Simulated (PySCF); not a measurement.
Gas-phase reaction: 2 GaH2Cl + 2 HF → Ga2H6 + 2 Cl + F2

Computed with PySCF and rigid-rotor harmonic-oscillator thermochemistry at 1 bar. † marks an energy on the PBE0/def2-TZVP geometry and frequencies; other levels use their own. MP2 freezes the core. 6-31G* has spherical d functions here. Open shells (unrestricted): Cl (multiplicity 2, electronic degeneracy 6); the rest are closed-shell singlets. Spin-orbit splitting is ignored; it lowers the true energy and changes the entropy of Cl. B3LYP is the form with VWN-RPA correlation. Ga: all electrons, no relativistic terms. GaH2Cl, Ga2H6: computed as isolated molecules; such fragments, hydroxides, amides, oligomers or adducts are transient or little studied in the gas. MP2 isn't extrapolated to the basis-set limit; its ΔH°(298 K) is 1074.8 kJ in def2-SVP and 1138.8 kJ in def2-TZVPP. The harmonic model lacks anharmonicity and excited electronic states, which grow with temperature; levels with a mode under 35 cm⁻¹ are left out.

```tsv
level	ΔE electronic, kJ	ΔH°(298 K), kJ	ΔS°(298 K), J/K	ΔG°(1200 K), kJ
B3LYP/6-31G*	965	956	-41	998
HF/6-31G*	954	943	-41	987
M06-2X/def2-TZVP†	1123	1114	-41	1157
MP2/def2-SVP†	1084	1075	-41	1118
PBE/def2-TZVP†	1061	1052	-41	1096
PBE0/def2-QZVP†	1099	1090	-41	1133
PBE0/def2-SVP†	1049	1040	-41	1083
PBE0/def2-TZVP	1082	1073	-41	1117
r2SCAN/def2-TZVP†	1069	1060	-41	1103
ωB97M-V/def2-TZVP†	1091	1082	-41	1125
ωB97X-V/def2-TZVP†	1077	1068	-41	1111
```
ΔH° is lowest at HF/6-31G* and highest at M06-2X/def2-TZVP†. No reference value is set beside these.
